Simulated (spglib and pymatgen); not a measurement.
**La4Pb3: one structure**

This cell was written in a non-standard basis with a shifted origin.

```cif
data_La8Pb6
_chemical_formula_sum 'La8 Pb6'
_space_group_name_H-M_alt 'P 1'
_space_group_IT_number 1
_cell_length_a 8.59610
_cell_length_b 16.46028
_cell_length_c 9.92591
_cell_angle_alpha 107.548
_cell_angle_beta 54.736
_cell_angle_gamma 58.518
loop_
_space_group_symop_operation_xyz
  'x, y, z'
loop_
_atom_site_label
_atom_site_type_symbol
_atom_site_fract_x
_atom_site_fract_y
_atom_site_fract_z
_atom_site_occupancy
La1 La 0.74142 0.98853 0.51838 1
La2 La 0.82976 0.12575 0.15560 1
La3 La 0.69254 0.26297 0.93004 1
La4 La 0.10420 0.62575 0.01838 1
La5 La 0.69254 0.76297 0.93004 1
La6 La 0.32976 0.12575 0.15560 1
La7 La 0.74142 0.48853 0.01838 1
La8 La 0.60420 0.62575 0.51838 1
Pb1 Pb 0.59198 0.25075 0.65560 1
Pb2 Pb 0.84198 0.50075 0.65560 1
Pb3 Pb 0.21698 0.87575 0.53060 1
Pb4 Pb 0.71698 0.37575 0.28060 1
Pb5 Pb 0.84198 0.75075 0.53060 1
Pb6 Pb 0.59198 0.00075 0.28060 1
```

Determine the space group and list the independent atoms.

Cubic, point group -43m, Pearson symbol cI28; the primitive cell holds 14 atoms. Sites, in one of the equivalent choices of origin:

Space group I-43d (No. 220); a = 9.926 Å, b = 9.926 Å, c = 9.926 Å, α = 90.00°, β = 90.00°, γ = 90.00°

| atom | site | symmetry | x | y | z |
|---|---|---|---|---|---|
| La | 16c | .3. | 0.1814 | 0.1814 | 0.1814 |
| Pb | 12b | -4.. | 0.1250 | 0.5000 | 0.2500 |

Coordinates from mp-571336 of the Materials Project (computed, not measured). Analysis: spglib and pymatgen, 0.01 Å.
